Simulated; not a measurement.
# La2PbS4 (I-42d): the host for defect calculations

Before any defect goes in: La2PbS4 (I-42d) at rest, and how it screens a charge.

Method: plane-wave PAW DFT, PBEsol; relaxation of the host's cell and atoms, in the first sound run; inputs show where later runs differ.

Most raw output is cut from this account.

## 1. Starting point

The structure is tetragonal, space group I-42d (No. 122). Conventional cell: a = 8.824 Å, b = 8.824 Å, c = 8.782 Å, α = 90.00°, β = 90.00°, γ = 90.00°. Nearest to La lie 8 S at 2.91 to 3.20 Å. Nearest to Pb lie 8 S at 2.99 to 3.19 Å. Nearest to S lie 4 La at 2.91 to 3.20 Å and 2 Pb at 2.99 to 3.19 Å. Farther neighbours and most contacts between anions are not listed.

## 2. Host cell relaxation

Lattice and positions are set free, within the symmetry that the program keeps.

File cell/input.yaml:

```yaml
crystal:
  lattice:
    - [-4.4117568, 4.4117568, 4.3909158]
    - [4.4117568, -4.4117568, 4.3909158]
    - [4.4117568, 4.4117568, -4.3909158]
  atoms:
    - { symbol: La, position: [0.375, 0.26027589, 0.38527589] }
    - { symbol: La, position: [0.875, 0.98972411, 0.61472411] }
    - { symbol: La, position: [0.73972411, 0.125, 0.11472411] }
    - { symbol: La, position: [0.01027589, 0.625, 0.88527589] }
    - { symbol: Pb, position: [0.25, 0.75, 0.5] }
    - { symbol: Pb, position: [0.5, 0.5, 0.0] }
    - { symbol: S, position: [0.26543216, 0.01684924, 0.89970403] }
    - { symbol: S, position: [0.63285479, 0.23315076, 0.74858292] }
    - { symbol: S, position: [0.48456784, 0.88427187, 0.25141708] }
    - { symbol: S, position: [0.76684924, 0.51543216, 0.39970403] }
    - { symbol: S, position: [0.63427187, 0.73456784, 0.75141708] }
    - { symbol: S, position: [0.11572813, 0.36714521, 0.60029597] }
    - { symbol: S, position: [0.98315076, 0.88285479, 0.24858292] }
    - { symbol: S, position: [0.11714521, 0.36572813, 0.10029597] }
basis:
  ecutwfc: 420
  xc_grid: 2
hamiltonian:
  xc: pbesol
kpoints:
  mp_grid: { grid: [5, 5, 5] }
scf:
  occupations: { method: fixed }
  max_iter: 100
relax:
  f_tol: 0.005
  max_steps: 60
  cell: {}
output:
  forces: true
  stress: true
checkpoint:
  write: "../cell.run"
  compress: false
  write_wavefunctions: false
  write_every: 100000
```

Command:

```bash
$ dft run input.yaml --threads 4 --pin off --max-ram 7536MiB --backend cpu --events-out ev --progress --plain --runs-dir out
```

Run time: 89 s. Hardware: 4 threads of Arm Neoverse V1, shared host; peak memory 1.1 GiB; 5.8 min of CPU time.

Step by step:

```
step  energy less that of the first step (eV)  largest force component (eV/Å)  pressure (GPa)  volume (Å³)
   1                                   0.0000                          0.0451           -3.03       341.85
   2                                   0.0320                          0.1840            4.18       312.08
   3                                  -0.1570                          0.0406           -0.28       328.11
   4                                  -0.1613                          0.0481           -0.16       327.24
   5                                  -0.1635                          0.0103            0.09       325.81
   6                                  -0.1638                          0.0020            0.00       326.24
  7*                                  -0.1632                          0.0020            0.00       326.24
```

Relaxation steps marked * repeat the geometry before them on a plane-wave basis chosen anew for their cell, so energy and pressure can jump there. Relaxation step 2 was tried and not accepted.

The run keeps the 8 symmetry operations that it works with, so distortions that break them were not tested.

```
conventional cell, symmetrised  before  after  change
                         a (Å)   8.824  8.687  -1.5 %
                         b (Å)   8.824  8.687  -1.5 %
                         c (Å)   8.782  8.646  -1.5 %
              volume (Å³/atom)   24.42  23.30  -4.6 %
```

The atoms that moved most (Å, as changes of fractional coordinates times the final cell):

```
atom      dx      dy      dz  length
  S9   0.030  -0.020  -0.025   0.044
  S7   0.030   0.020   0.025   0.044
 S13   0.020  -0.030  -0.025   0.044
  S8  -0.030   0.020  -0.025   0.044
 S14  -0.030  -0.020   0.025   0.044
 S11  -0.020   0.030  -0.025   0.044
 S12  -0.020  -0.030   0.025   0.044
 S10   0.020   0.030   0.025   0.044
```

This step gave:

- pressure: 0.002618 GPa

The relaxation ends with a largest force component of 0.0020 eV/Å and a pressure of 0.00 GPa.

## 3. Dielectric tensors of the host

The response to a uniform electric field gives the electronic dielectric tensor.

This step: plane-wave PAW DFPT, PBEsol; dielectric tensors, Born charges and zone-centre modes of the host.

File eps/input.yaml:

```yaml
crystal:
  lattice:
    - [-4.343501773, 4.343501773, 4.3230702818]
    - [4.343501773, -4.343501773, 4.3230702818]
    - [4.343501773, 4.343501773, -4.3230702818]
  atoms:
    - { symbol: La, position: [0.375, 0.259878204, 0.384878204] }
    - { symbol: La, position: [0.875, 0.990121796, 0.615121796] }
    - { symbol: La, position: [0.740121796, 0.125, 0.115121796] }
    - { symbol: La, position: [0.009878204, 0.625, 0.884878204] }
    - { symbol: Pb, position: [0.25, 0.75, 0.5] }
    - { symbol: Pb, position: [0.5, 0.5, 0.0] }
    - { symbol: S, position: [0.2706271131, 0.0231724561, 0.9053922814] }
    - { symbol: S, position: [0.6322198254, 0.2268275439, 0.7474546571] }
    - { symbol: S, position: [0.4793728869, 0.8847651683, 0.2525453429] }
    - { symbol: S, position: [0.7731724561, 0.5206271131, 0.4053922814] }
    - { symbol: S, position: [0.6347651683, 0.7293728869, 0.7525453429] }
    - { symbol: S, position: [0.1152348317, 0.3677801746, 0.5946077186] }
    - { symbol: S, position: [0.9768275439, 0.8822198254, 0.2474546571] }
    - { symbol: S, position: [0.1177801746, 0.3652348317, 0.0946077186] }
basis:
  ecutwfc: 420
hamiltonian:
  xc: pbesol
kpoints:
  mp_grid: { grid: [4, 4, 4] }
scf:
  occupations: { method: fixed }
  max_iter: 100
phonons:
  method: dfpt
  dielectric: true
  rigid_motions: translations
```

Wall time 13 min (4 threads); peak memory 4.7 GiB; 50 min of CPU time.

Electronic dielectric tensor:

```
9.97 0.00 0.00
0.00 9.97 0.00
0.00 0.00 9.65
```

Static dielectric tensor:

```
38.65  0.00  0.00
 0.00 38.65  0.00
 0.00  0.00 35.03
```

The principal values of the electronic dielectric tensor are 9.65, 9.97 and 9.97. The principal values of the static dielectric tensor are 35.03, 38.65 and 38.65.

## 4. Primitive cell on a dense mesh

A dense mesh gives the host's converged energy, against which the supercell's sampling is tested.

This step: plane-wave PAW DFT, PBEsol; single point of the host's primitive cell on a dense mesh.

dense/input.yaml, as its differences from eps/input.yaml of step 3:

```diff
@@ -22,2 +22,3 @@
   ecutwfc: 420
+  xc_grid: 2
 hamiltonian:
@@ -25,9 +26,5 @@
 kpoints:
-  mp_grid: { grid: [4, 4, 4] }
+  mp_grid: { grid: [5, 5, 5] }
 scf:
-  occupations: { method: fixed }
-  max_iter: 100
-phonons:
-  method: dfpt
-  dielectric: true
-  rigid_motions: translations
+  occupations: { method: fermi_dirac, width: 0.01 }
+  max_iter: 80
```

Wall time 13 s (4 threads); peak memory 1.1 GiB; 51 s of CPU time.

## 5. Self-consistent run

This step: plane-wave PAW DFT, PBEsol; single point of the defect-free supercell, a test of its k-points.

System of this step: La2PbS4 (I-42d). The cell holds 56 atoms: 16 La, 8 Pb and 32 S. Cell: a = 12.256 Å, b = 12.256 Å, c = 12.285 Å, α = 59.9°, β = 59.9°, γ = 60.2°.

File pristine.sampling/input.yaml:

```yaml
crystal:
  lattice:
    - [0.0, 8.687003546, 8.6461405635]
    - [8.687003546, 0.0, 8.6461405635]
    - [8.687003546, 8.687003546, 0.0]
  atoms:
    - { symbol: La, position: [0.120060898, 0.004939102, 0.129939102] }
    - { symbol: La, position: [0.370060898, 0.254939102, 0.379939102] }
    - { symbol: La, position: [0.620060898, 0.504939102, 0.629939102] }
    - { symbol: La, position: [0.870060898, 0.754939102, 0.879939102] }
    - { symbol: La, position: [0.004939102, 0.120060898, 0.745060898] }
    - { symbol: La, position: [0.254939102, 0.370060898, 0.995060898] }
    - { symbol: La, position: [0.504939102, 0.620060898, 0.245060898] }
    - { symbol: La, position: [0.754939102, 0.870060898, 0.495060898] }
[... 44 atom lines left out ...]
    - { symbol: S, position: [0.2233744934, 0.4708291505, 0.2002020373] }
    - { symbol: S, position: [0.4733744934, 0.7208291505, 0.4502020373] }
    - { symbol: S, position: [0.7233744934, 0.9708291505, 0.7002020373] }
    - { symbol: S, position: [0.9733744934, 0.2208291505, 0.9502020373] }
basis:
  ecutwfc: 420
  xc_grid: 2
hamiltonian:
  xc: pbesol
kpoints:
  mp_grid: { grid: [1, 1, 1], shift: [0.25, 0.25, 0.25] }
scf:
  occupations: { method: fermi_dirac, width: 0.01 }
  max_iter: 80
```

Elapsed: 19 s, on 4 threads; peak memory 2.5 GiB; 73 s of CPU time.

Numbers from this step:

| Item | Value |
| --- | --- |
| energy over dense mesh | -0.003051 eV/atom |

## 6. Defect free supercell relaxed from its symmetric sites

This cell, the one that will hold the defects, is built from the relaxed host. Its coarser k-points can move the atoms a little, so it is relaxed from the symmetric sites, as the reference for the test of stability.

This step: plane-wave PAW DFT, PBEsol; relaxation of the defect-free supercell from its symmetric sites.

pristine.symmetric/input.yaml, as its differences from pristine.sampling/input.yaml of step 5:

```diff
@@ -72 +72,12 @@
   max_iter: 80
+output:
+  forces: true
+relax:
+  f_tol: 0.01
+  max_steps: 60
+  escape_saddle: false
+checkpoint:
+  write: "../pristine.symmetric.run"
+  compress: false
+  write_wavefunctions: false
+  write_every: 100000
```

It took 55 s on 4 threads; peak memory 2.6 GiB; 3.5 min of CPU time.

The steps of the relaxation:

```
step  energy less that of the first step (eV)  largest force component (eV/Å)
   1                                   0.0000                          0.0556
   2                                   0.0029                          0.0616
   3                                  -0.0061                          0.0100
```

Relaxation step 2 was tried and not accepted.

The run keeps the 8 symmetry operations that it works with, so distortions that break them were not tested.

First to last step the energy falls by 0.006 eV; the largest move, 0.010 Å, is that of S46 and 7 other atoms alike.

## 7. Defect free supercell relaxed from displaced atoms

This step: plane-wave PAW DFT, PBEsol; relaxation of the defect-free supercell from random displacements, a test of the host's stability.

pristine.rattled/input.yaml, as its differences from pristine.symmetric/input.yaml of step 6:

```diff
@@ -76,6 +76,6 @@
   f_tol: 0.01
-  max_steps: 60
-  escape_saddle: false
+  max_steps: 120
+  random_displacement: { amplitude: 0.08, seed: 9455 }
 checkpoint:
-  write: "../pristine.symmetric.run"
+  write: "../pristine.rattled.run"
   compress: false
```

Elapsed: 2.3 min, on 4 threads; peak memory 2.6 GiB.

Relaxation path:

```
step  energy less that of the first step (eV)  largest force component (eV/Å)
   1                                   0.0000                          0.7262
   2                                  -0.1774                          0.8239
   3                                  -0.8283                          0.0604
   4                                  -0.7954                          0.1342
   5                                  -0.8302                          0.0618
   6                                  -0.8345                          0.0183
   7                                  -0.8347                          0.0050
```

Relaxation step 4 was tried and not accepted.

The atoms that moved most (Å, from the sites as typed, ahead of the random displacement, the mean shift of all atoms taken out):

```
atom      dx      dy      dz  length
 S45  -0.006  -0.006  -0.014   0.016
 S47  -0.006  -0.006  -0.013   0.016
 S55  -0.006  -0.005  -0.013   0.015
 S56  -0.006  -0.005  -0.013   0.015
 S54  -0.005  -0.005  -0.013   0.015
 S48  -0.005  -0.007  -0.013   0.015
 S53  -0.006  -0.005  -0.013   0.015
 S46  -0.005  -0.006  -0.013   0.015
```

The relaxation ends 15 meV an atom lower than the displaced start, with a largest force component of 0.0050 eV/Å.

## 8. Summary of results

* primitive cell vectors, lengths: 7.511, 7.511, 7.511 Å
* electronic dielectric constant: principal values (9.65, 9.97, 9.97)
* static dielectric constant: principal values (35.03, 38.65, 38.65)
* gap on the k-mesh of the response run (PBEsol): 2.18 eV
* supercell relaxed in its symmetry less the displaced and relaxed one: 0.001 eV
* energy an atom at one point at (¼, ¼, ¼) less that on the dense mesh: -0.003 eV

In words: Step 7: The energy fell by 0.835 eV from the randomly displaced start; against the sites as typed, S45 ends farthest off, by 0.02 Å, once the mean shift is taken out. The displaced cell ends within 0.01 eV of the symmetric one relaxed in its symmetry, so no lower structure shows in this supercell. The k-mesh can miss the band edges, so this gap is an upper bound at this level. All at zero temperature.

[Logs are printed without paths, hosts, clocks, repeated set-up lines and the standing remarks that a program may print on its own settings, such as how far it seeks lower states.]

[Hosts, paths, dates, database ids (printed as entryN), source tags and the programs' standing remarks are cut or masked in the printed files.]

[Runs of the host that timed out are not shown.]

[For some hosts the program warned that the k-mesh of the response run may be too coarse for force constants and the static dielectric constant; such warnings are not always shown.]
